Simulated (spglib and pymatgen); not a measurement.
# Rb₂CoAgF₆: one structure

An unreduced description of a crystal follows.

```
CELL_PARAMETERS angstrom
      4.30182     4.30182     0.00000
      4.30182     0.00000    -4.30182
      0.00000     0.00000    -8.60365
ATOMIC_POSITIONS crystal
  Ag 0.43384 0.14414 0.41446
  Co 0.43384 0.14414 0.91446
  F  0.43384 0.70344 0.13481
  F  0.43384 0.14414 0.69411
  F  0.43384 0.58484 0.69411
  F  0.87454 0.70344 0.13481
  F  0.99314 0.58484 0.69411
  F  0.43384 0.14414 0.13481
  Rb 0.93384 0.14414 0.16446
  Rb 0.93384 0.14414 0.66446
```

Q: Reduce this cell to its standard setting and name the space group.

A: Cubic, point group m-3m, Pearson symbol cF40; the primitive cell holds 10 atoms. Sites, in one of the equivalent choices of origin:

Space group Fm-3m (No. 225); a = 8.604 Å, b = 8.604 Å, c = 8.604 Å, α = 90.00°, β = 90.00°, γ = 90.00°

```csv
atom,site,symmetry,x,y,z
Rb,8c,-43m,0.2500,0.2500,0.2500
Co,4a,m-3m,0.0000,0.0000,0.0000
Ag,4b,m-3m,0.5000,0.5000,0.5000
F,24e,4m.m,0.0000,0.0000,0.2204
```

Structure: Materials Project mp-1110611, relaxed with DFT. (spglib and pymatgen; tolerance 0.01 Å.)
